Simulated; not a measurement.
# A self-consistent single point of CdS (P3m1, 4 atoms in the cell) with the unnamed code

Computed with PBEsol, PAW files made with PBE (plane waves; the unnamed code).

Input as run:

Input for the unnamed code:
```yaml
crystal:
  lattice:
    - [2.07621000, -3.59610100, 0.00000000]
    - [2.07621000, 3.59610100, 0.00000000]
    - [0.00000000, 0.00000000, 6.74016000]
  atoms:
    - { symbol: Cd, position: [0.66666700, 0.33333300, 0.50741800] }
    - { symbol: Cd, position: [0.33333300, 0.66666700, 0.00000000] }
    - { symbol: S, position: [0.66666700, 0.33333300, 0.87700000] }
    - { symbol: S, position: [0.33333300, 0.66666700, 0.37700000] }
basis:
  ecutwfc: 420.0 eV
kpoints:
  mp_grid: { grid: [7, 7, 4] }
hamiltonian:
  xc: pbesol
  pseudopotentials: { paw: { folder: ./paw }, kind: paw }
scf:
  occupations: { method: fermi_dirac, width: 0.02 eV }
output:
  forces: true
  eigenvalues: true
  stress: true
```

Log, with long lists cut:

```
WARN the atoms were moved onto the symmetric positions of the space group found under crystal.symmetry.tolerance 1.0e-5 (fractional …
WARN dft: RAYON_NUM_THREADS=1 ignored (pool sized by the plan → 1); use --threads N
Pseudopotentials: kind: paw
Pseudopotential: Cd, paw, valence charge 20
Pseudopotential: S, paw, valence charge 6
Crystal: 4 atoms, lattice volume = 100.648 Å³
Basis set: ecut = 420 eV, 1973 PW (Γ), exchange–correlation on 60×60×96 points (8 copies of the dense FFT grid, shifted against one another)
Bands: 32, of which v1, the nominal top of the filled ones, is band 26 counted from 1 (25 counted from 0)
Symmetry: 6 space group operations
Space group: P3m1 (ITA 156), of the structure as read, at distance tolerance 4.7e-5 Å
k-points: 28 of 196 (time reversal used)
PAW frozen core: Cd, regenerated for the run's functional, and the local potential with it
PAW frozen core: S, regenerated for the run's functional, and the local potential with it
Initial density: superposition of atomic densities (chi_scale 0.1, normalization cell, long waves kept (reshape's long-wave potential 0.01 eV rms))
Initial wavefunctions: pseudopotential atomic-orbital guess
Eigensolver: davidson
Functional: x = pbesol(κ = 0.804, μ = 0.12345679012345678), c = pbesol(β = 0.046)
SCF iter   1: F=—  HF=-18140.680339 eV  |F-HF|=—  |Δ(HF+E_count)|=         —  Δρ=2.54e-2  dr2=5.02e-1  ethr=3.10e-3  ⟨swp⟩=7.2  Hψ=3984  notcnv=0
all-band conjugate gradients solve this SCF's bands
preconditioner: auto → Resta (q_TF=auto, 2.444 Å⁻¹)
SCF iter   2: F=—  HF=-18140.580707 eV  |F-HF|=—  |Δ(HF+E_count)|=   9.96e-2  Δρ=1.28e-2  dr2=1.29e-1  ethr=9.65e-4  ⟨swp⟩=2.9  Hψ=1631  notcnv=0  defer=48
SCF iter   3: F=—  HF=-18140.568451 eV  |F-HF|=—  |Δ(HF+E_count)|=   1.23e-2  Δρ=4.03e-3  dr2=1.51e-2  ethr=2.49e-4  ⟨swp⟩=2.0  Hψ=1071  notcnv=0  defer=48
SCF iter   4: F=—  HF=-18140.568529 eV  |F-HF|=—  |Δ(HF+E_count)|=   7.89e-5  Δρ=8.50e-4  dr2=9.28e-4  ethr=2.90e-5  ⟨swp⟩=2.1  Hψ=1406  notcnv=0  defer=48
SCF iter   5: F=—  HF=-18140.569437 eV  |F-HF|=—  |Δ(HF+E_count)|=   9.08e-4  Δρ=3.33e-4  dr2=1.69e-4  ethr=1.78e-6  ⟨swp⟩=2.7  Hψ=1375  notcnv=0  defer=48
SCF iter   6: F=—  HF=-18140.569716 eV  |F-HF|=—  |Δ(HF+E_count)|=   2.79e-4  Δρ=7.80e-5  dr2=6.34e-6  ethr=3.25e-7  ⟨swp⟩=2.0  Hψ=1423  notcnv=0  defer=48
SCF iter   7: F=—  HF=-18140.569739 eV  |F-HF|=—  |Δ(HF+E_count)|=   2.31e-5  Δρ=2.60e-5  dr2=7.77e-7  ethr=1.22e-8  ⟨swp⟩=2.0  Hψ=1467  notcnv=0  defer=48
SCF iter   8: F=—  HF=-18140.569740 eV  |F-HF|=—  |Δ(HF+E_count)|=   5.40e-7  Δρ=1.09e-5  dr2=1.17e-7  ethr=1.92e-10  ⟨swp⟩=11.2  Hψ=4608  notcnv=0
SCF iter   9: F=-18140.569740 eV  HF=-18140.569740 eV  |F-HF|=1.03e-8  |Δ(HF+E_count)|=   7.67e-8  Δρ=2.95e-6  dr2=1.18e-8  ethr=1.92e-10  ⟨swp⟩=5.8  Hψ=3319  notcnv=0
SCF 1 converged in 9 iterations: F = -18140.569740 eV  dr2 = 1.18e-8
SCF converged after 9 iterations
Free energy (F): -18140.569740 eV
Harris-Foulkes:  -18140.569740 eV  (|F-HF|=1.03e-8)
Internal energy: -18140.569740 eV  (E = F + TS)
E sigma→0 (E₀):  -18140.569740 eV
Fermi energy:    7.137009 eV
--- Per-component energies (eV) ---
  E_band       = -1026.415591
  E_kinetic    = 1090.804401
  E_local      = -8133.331855  (includes V_loc(G=0)·N_el)
  E_nonlocal   = 315.525529
  E_hartree    = 3694.004855
  E_xc         = -486.367400
  E_vxc        = -555.651901  (∫ρ·V_xc dr)
  E_paw        = -9243.479751  (= ΣΔE_a)
  E_vpaw       = -1131.771842  (= ΣTr[D̂ρ^β])
  E_aug_tail   = 0.000672  (compensation charges beyond the density's cutoff)
  E_ewald      = -5378.534010
  E_core_change = 0.807820  (= ΣΔE_core)
  E_smearing   = -0.000000  (= −TS)
  E_closure    = 0.000000  (closes the sum)
  Σ components = -18140.569740   (vs F -18140.569740, Δ=0.00e0)
--- Forces (eV/Å), atoms counted from 1 ---
  atom   1  Cd    -0.00000000     0.00000000    -0.33935643
  atom   2  Cd     0.00000000    -0.00000000     0.07855530
  atom   3  S      0.00000000     0.00000000     0.19855891
  atom   4  S      0.00000000    -0.00000000     0.06222537
  max |Σ_I F_I| component: 1.69e-5 eV/Å
--- Stress (GPa, compression-positive) ---
       -1.368116       0.000000       0.000000
        0.000000      -1.368116       0.000000
        0.000000       0.000000      -0.355864
  P = ⅓ Tr σ = -1.0307 GPa (-10.307 kbar)
  The stress holds the Pulay correction. Without it, at fixed plane waves, as pw.x and ABINIT print it: P = -1.0518 GPa
--- Band table (eV; the first three rows and the last of 28) ---
  k-point 0: bands = ["-94.6023", "-94.5355", "-55.7000", "-55.7000", "-55.6969", "-55.6336", "-55.6313", "-55.6313", "-5.7162", "-5.2325", "-1.0740", "-1.0595", "-1.0595", "-0.9223", "-0.9223", "-0.6473", "-0.6473", "-0.5385", "-0.5385", "-0.2170", [...]
  k-point 1: bands = ["-94.6023", "-94.5355", "-55.7000", "-55.7000", "-55.6969", "-55.6336", "-55.6313", "-55.6313", "-5.6582", "-5.2867", "-1.0551", "-1.0551", "-1.0303", "-0.9342", "-0.9342", "-0.6335", "-0.6335", "-0.5459", "-0.5459", "-0.4904", [...]
  k-point 2: bands = ["-94.6023", "-94.5355", "-55.7000", "-55.7000", "-55.6969", "-55.6336", "-55.6313", "-55.6313", "-5.5714", "-5.3699", "-1.0494", "-1.0494", "-0.9471", "-0.9471", "-0.8826", "-0.8191", "-0.6160", "-0.6160", "-0.5570", "-0.5570", [...]
  k-point 27: bands = ["-94.6023", "-94.5355", "-55.7004", "-55.7003", "-55.6969", "-55.6336", "-55.6317", "-55.6316", "-5.2717", "-5.0731", "-0.9044", "-0.8800", "-0.8776", "-0.8105", "-0.6737", "-0.6607", "-0.6056", "-0.5670", "-0.1125", [...]
```

The run converged in 9 iterations.

The starting cell has typed, rounded lattice constants, without a prior relaxation at this level. Its lattice was rescaled by up to half a per cent. One atom was moved a little off its site on purpose. The unnamed code's pressure includes its estimate of the finite-basis (Pulay) stress.
